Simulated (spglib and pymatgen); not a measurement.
```
CELL_PARAMETERS angstrom
      0.00000     5.08561     5.08561
      5.08561     0.00000     5.08561
      5.08561     5.08561     0.00000
ATOMIC_POSITIONS crystal
  K  0.75000 0.75000 0.75000
  K  0.25000 0.25000 0.25000
  Na 0.50000 0.50000 0.50000
  Al 0.00000 0.00000 0.00000
  Cl 0.76968 0.23032 0.23032
  Cl 0.23032 0.76968 0.76968
  Cl 0.23032 0.76968 0.23032
  Cl 0.76968 0.23032 0.76968
  Cl 0.23032 0.23032 0.76968
  Cl 0.76968 0.76968 0.23032
```

Problem. Write the same structure as an XYZ file.

Solution. 
```xyz
10
Lattice="0.0000 5.0856 5.0856 5.0856 0.0000 5.0856 5.0856 5.0856 0.0000" Properties=species:S:1:pos:R:3 pbc="T T T"
K      7.6284     7.6284     7.6284
K      2.5428     2.5428     2.5428
Na     5.0856     5.0856     5.0856
Al     0.0000     0.0000     0.0000
Cl     2.3426     5.0856     5.0856
Cl     7.8286     5.0856     5.0856
Cl     5.0856     2.3426     5.0856
Cl     5.0856     7.8286     5.0856
Cl     5.0856     5.0856     2.3426
Cl     5.0856     5.0856     7.8286
```

Structure: Materials Project mp-1111652, relaxed with DFT. Analysis: spglib and pymatgen, 0.01 Å.
